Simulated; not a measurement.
Species: AsSi58H60+ (central Si replaced) (charge 1, multiplicity 1).

Give a relaxed geometry from PBE-D3(BJ)/def2-SVP.

the end point of this relaxation.
Z-matrix (Å, degrees):
```
As
Si 1 2.4228
Si 2 2.3529 1 108.24
Si 2 2.3530 3 110.68 1 -118.44
Si 2 2.3530 3 110.67 1 118.44
Si 5 2.3576 2 109.44 3 -178.74
H 6 1.5106 5 108.07 2 179.85
Si 6 2.3525 7 110.59 5 -120.43
H 8 1.5017 6 110.05 7 59.12
H 8 1.5018 9 107.89 6 120.02
H 10 1.9994 8 153.89 9 179.89
Si 11 1.5013 10 117.18 8 0.18
H 12 1.5098 11 108.25 10 179.92
H 9 2.0035 8 152.77 10 -179.72
Si 14 1.5012 9 118.04 8 -0.33
H 15 1.5098 14 108.18 9 -179.88
Si 8 2.3529 9 110.09 14 -59.71
H 17 1.5105 8 110.59 9 -59.19
Si 4 2.3577 2 109.46 3 58.19
H 19 1.5106 4 108.08 2 179.85
Si 19 2.3523 20 110.58 4 -120.17
H 21 1.5015 19 110.11 20 -59.17
H 21 1.5015 22 107.81 19 -120.02
H 23 1.9992 21 153.88 22 -179.93
Si 24 1.5009 23 117.18 21 -0.01
H 25 1.5096 24 108.19 23 -179.96
H 22 2.0055 21 152.71 23 179.67
Si 27 1.5013 22 117.99 21 0.43
H 28 1.5098 27 108.19 22 179.77
Si 21 2.3528 22 110.10 27 59.70
H 30 1.5105 21 110.59 22 59.08
Si 19 2.3577 20 108.14 4 119.36
Si 32 2.3528 19 109.44 20 -179.80
Si 33 2.3527 32 110.66 19 -58.17
Si 33 2.3529 34 110.67 30 -178.75
Si 17 2.3577 18 108.10 4 -119.30
Si 36 2.3526 17 109.44 18 179.84
Si 37 2.3527 36 110.68 17 -178.74
Si 37 2.3530 36 110.68 17 58.17
Si 38 2.3576 37 109.46 36 178.72
H 40 1.5105 38 108.12 37 -179.78
Si 40 2.3525 41 110.59 38 120.39
H 42 1.5016 40 110.16 41 -59.14
H 42 1.5018 43 107.86 40 -120.02
H 43 2.0002 42 152.70 44 179.68
Si 45 1.5012 43 118.13 42 0.38
H 46 1.5095 45 108.24 43 179.85
H 44 2.0035 42 153.90 43 -179.74
Si 48 1.5011 44 117.12 42 -0.28
H 49 1.5097 48 108.16 44 -179.85
Si 42 2.3528 43 110.10 45 59.74
H 51 1.5105 42 110.56 43 59.13
Si 38 2.3579 37 109.46 36 58.17
H 53 1.5104 38 108.09 37 179.85
Si 53 2.3526 54 110.58 38 -120.46
H 55 1.5016 53 110.06 54 58.96
H 55 1.5017 56 107.85 53 119.97
H 57 1.9991 55 154.15 56 -179.92
Si 58 1.5010 57 116.97 55 0.03
H 59 1.5099 58 108.20 57 179.97
H 56 2.0052 55 152.52 57 -179.70
Si 61 1.5011 56 118.15 55 -0.33
H 62 1.5096 61 108.17 56 -179.90
Si 55 2.3527 56 110.17 61 -59.71
H 64 1.5105 55 110.59 56 -59.09
Si 35 2.3579 33 109.41 34 58.13
H 66 1.5106 35 108.14 33 179.81
Si 66 2.3526 67 110.59 35 -120.35
H 68 1.5015 66 110.00 67 -59.32
H 68 1.5017 69 107.85 66 -120.06
H 70 1.9921 68 153.31 69 179.65
Si 71 1.5015 70 117.77 68 0.43
H 72 1.5100 71 108.31 70 179.78
H 69 2.0110 68 153.33 70 -179.63
Si 74 1.5010 69 117.44 68 -0.48
H 75 1.5095 74 108.08 69 -179.81
Si 68 2.3522 69 109.97 74 60.30
H 77 1.5106 68 110.61 69 59.38
Si 40 2.3580 41 108.08 38 -119.36
Si 79 2.3530 40 109.44 41 179.80
Si 80 2.3529 79 110.66 40 58.18
Si 80 2.3530 81 110.68 51 178.78
Si 81 2.3577 80 109.41 79 -178.78
H 83 1.5104 81 108.13 80 179.77
Si 83 2.3522 84 110.62 5 120.16
H 85 1.5017 83 109.92 84 -59.57
H 85 1.5017 86 107.90 83 -120.12
H 87 1.9993 85 152.68 86 -179.96
Si 88 1.5013 87 118.18 85 -0.15
H 89 1.5099 88 108.28 87 -179.88
H 86 2.0011 85 154.06 87 179.74
Si 91 1.5012 86 117.02 85 0.20
H 92 1.5099 91 108.18 86 179.92
Si 85 2.3524 86 109.93 91 59.68
H 94 1.5105 85 110.62 86 59.70
Si 72 2.3644 71 113.98 70 62.31
H 96 1.5103 72 110.39 71 44.63
Si 89 2.3644 88 114.04 87 -62.34
H 98 1.5103 89 110.34 88 -44.73
Si 12 2.3645 11 114.09 10 -62.59
H 100 1.5102 12 110.43 11 -44.43
Si 12 2.3645 11 114.08 10 62.43
H 102 1.5103 12 110.40 11 44.43
Si 59 2.3646 58 114.13 57 62.49
H 104 1.5105 59 110.33 58 44.32
Si 62 2.3647 61 114.04 56 -62.40
H 106 1.5101 62 110.35 61 -44.65
Si 15 2.3647 14 114.05 9 62.60
H 108 1.5103 15 110.35 14 44.63
Si 28 2.3648 27 114.07 22 62.32
H 110 1.5102 28 110.38 27 44.55
Si 75 2.3648 74 114.09 69 -62.34
H 112 1.5103 75 110.37 74 -44.42
Si 49 2.3649 48 114.08 44 -62.40
H 114 1.5102 49 110.38 48 -44.37
Si 25 2.3649 24 114.17 23 62.53
H 116 1.5102 25 110.39 24 44.40
Si 92 2.3649 91 114.08 86 62.50
H 118 1.5102 92 110.37 91 44.34
```
